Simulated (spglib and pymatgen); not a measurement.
This cell was written in a non-standard basis with a shifted origin.

```
CELL_PARAMETERS angstrom
     14.47031     7.23516     7.23516
     14.47031    14.47031    14.47031
      7.23516     0.00000     7.23516
ATOMIC_POSITIONS crystal
  Ce 0.74906 0.10292 0.69850
  Ce 0.74906 0.69550 0.51334
  Ce 0.15648 0.69550 0.10592
  Ce 0.15648 0.69550 0.69850
  Ce 0.34164 0.10292 0.51334
  Ce 0.34164 0.10292 0.10592
  Mg 0.24906 0.39921 0.60592
  Mg 0.43250 0.72835 0.42248
  Mg 0.74906 0.39921 0.10592
  Mg 0.74906 0.27825 0.58976
  Mg 0.74906 0.52017 0.10592
  Mg 0.74906 0.39921 0.60592
  Mg 0.74906 0.72835 0.78936
  Mg 0.24906 0.89921 0.10592
  Mg 0.06562 0.41179 0.10592
  Mg 0.26522 0.76209 0.10592
  Mg 0.23290 0.27825 0.62208
  Mg 0.74906 0.89921 0.60592
  Mg 0.74906 0.07007 0.10592
  Mg 0.24906 0.39921 0.10592
  Mg 0.74906 0.52017 0.62208
  Mg 0.24906 0.89921 0.60592
  Mg 0.74906 0.07007 0.42248
  Mg 0.74906 0.27825 0.10592
  Mg 0.74906 0.72835 0.10592
  Mg 0.26522 0.52017 0.58976
  Mg 0.23290 0.03633 0.10592
  Mg 0.43250 0.38663 0.10592
  Mg 0.06562 0.07007 0.78936
  Si 0.74906 0.89921 0.10592
```

Task: Determine the space group and list the independent atoms.

Result: Cubic, point group m-3m, Pearson symbol cF120; the primitive cell holds 30 atoms. Sites, in one of the equivalent choices of origin:

Space group Fm-3m (No. 225); a = b = c = 14.470 Å, α = β = γ = 90.00°

```tsv
atom	site	symmetry	x	y	z
Ce	24e	4m.m	0.0000	0.0000	0.2037
Mg	32f	.3m	0.1709	0.1709	0.1709
Mg	32f	.3m	0.3790	0.3790	0.3790
Mg	24d	m.mm	0.0000	0.2500	0.2500
Mg	4b	m-3m	0.5000	0.5000	0.5000
Si	4a	m-3m	0.0000	0.0000	0.0000
```

Coordinates from mp-1192551 of the Materials Project (computed, not measured). Analysis: spglib and pymatgen, 0.01 Å.
